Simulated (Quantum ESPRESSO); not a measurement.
```
CELL_PARAMETERS angstrom
      0.00000     5.11740     4.96540
      5.11740     0.00000     4.96540
      5.11740     5.11740     0.00000
ATOMIC_POSITIONS crystal
  Tl 0.25000 0.25000 0.25000
  Tl 0.75000 0.75000 0.75000
  Te 0.00000 0.00000 0.00000
  Cl 0.74981 0.25019 0.74981
  Cl 0.25019 0.74981 0.25019
  Cl 0.74981 0.25019 0.25019
  Cl 0.25019 0.74981 0.74981
  Cl 0.74316 0.74316 0.25684
  Cl 0.25684 0.25684 0.74316
```
The cell was made here from a computed Materials Project entry: strained by -2 % along the cube axis and by +1 % across it, atoms relaxed (PBE without dispersion, pw.x of a modified build of Quantum ESPRESSO, symmetry kept). The parent is Tl2TeCl6 in Fm-3m; whether this form has been observed was not checked. Stability against distortions was not tested.

A lattice sum over point charges, one formal value an element (Tl +1, Te +4, Cl -1), with no Sternheimer factor, costs far less than a self-consistent run. Taken along the main axis of each site's self-consistent tensor, it gives:

```json
[
 {"site": "Tl (atoms 1, 2)", "V along that axis, point charges (a.u.)": "0.000"},
 {"site": "Te (atom 3)", "V along that axis, point charges (a.u.)": "-0.001"},
 {"site": "Cl1 (atoms 4, 5, 6, 7)", "V along that axis, point charges (a.u.)": "0.046"},
 {"site": "Cl2 (atoms 8, 9)", "V along that axis, point charges (a.u.)": "0.048"}
]
```

Q: How do the values of a PBE PAW density (pw.x of Quantum ESPRESSO, JTH datasets) with the all-electron reconstruction of Petrilli and co-workers compare?

A: 
| site | Vzz, PAW (a.u.) | PAW over point charges |
|---|---|---|
| Tl | -0.026 | – |
| Te | -0.132 | – |
| Cl1 | 1.526 | 33 |
| Cl2 | 1.564 | 33 |
  Cores are frozen. Against all-electron runs on small test molecules, this scheme's |Vzz| missed by −3 to −9 % on Cl. Tl, Te had no test against all-electron runs. Spin–orbit coupling is left out, a limit on Tl, Te.
